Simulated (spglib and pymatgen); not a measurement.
Here is the system:

```
Dy3AlN
1.0
    4.75093     0.00000     0.00000
    0.00000     4.75093     0.00000
    0.00000     0.00000     4.75093
Dy Al N
3 1 1
Direct
  0.50000   0.50000   0.00000
  0.00000   0.50000   0.50000
  0.50000   0.00000   0.50000
  0.00000   0.00000   0.00000
  0.50000   0.50000   0.50000
```

Question: Reduce this cell to its standard setting and name the space group.

Answer: Cubic, point group m-3m, Pearson symbol cP5, anti-perovskite structure; the primitive cell holds 5 atoms. Sites, in one of the equivalent choices of origin:

Space group Pm-3m (No. 221); a = b = c = 4.7509 Å, α = β = γ = 90.00°

| atom | site | symmetry | x | y | z |
|---|---|---|---|---|---|
| Dy | 3c | 4/mm.m | 0.0000 | 0.5000 | 0.5000 |
| Al | 1a | m-3m | 0.0000 | 0.0000 | 0.0000 |
| N | 1b | m-3m | 0.5000 | 0.5000 | 0.5000 |

The structure is the DFT-relaxed one (GGA, GGA+U or r2SCAN) of Materials Project entry mp-1017557. (spglib and pymatgen; tolerance 0.01 Å.)
